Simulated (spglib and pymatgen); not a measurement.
**PrSiRu₂C in Cmcm**

Space group Cmcm (No. 63); a = 3.954 Å, b = 11.166 Å, c = 7.253 Å, α = β = γ = 90.00°

```tsv
atom	site	symmetry	x	y	z
Pr	4c	m2m	0.0000	0.5498	0.2500
Si	4c	m2m	0.0000	0.2713	0.2500
Ru	8f	m..	0.0000	0.1647	0.5593
C	4a	2/m..	0.0000	0.0000	0.0000
```

Task: What layers does a cut along (110) meet, and what is the surface unit cell?

Result: Surface mesh 5.923 Å × 7.253 Å, angle 90.0°, area 42.96 Å². The stacking repeats (up to a lateral shift) every 3.727 Å. Layers (atoms within 0.1 Å grouped), per mesh:

```tsv
layer	height (Å)	atoms	gap to next (Å)
1	0.00	Si	0.40
2	0.40	Ru2	0.61
3	1.01	C2	0.61
4	1.62	Ru2	0.40
5	2.02	Si	0.67
6	2.69	Pr	0.37
7	3.06	Pr	0.67
```

Coordinates from mp-1205551 of the Materials Project (computed, not measured). (spglib and pymatgen; tolerance 0.01 Å.)
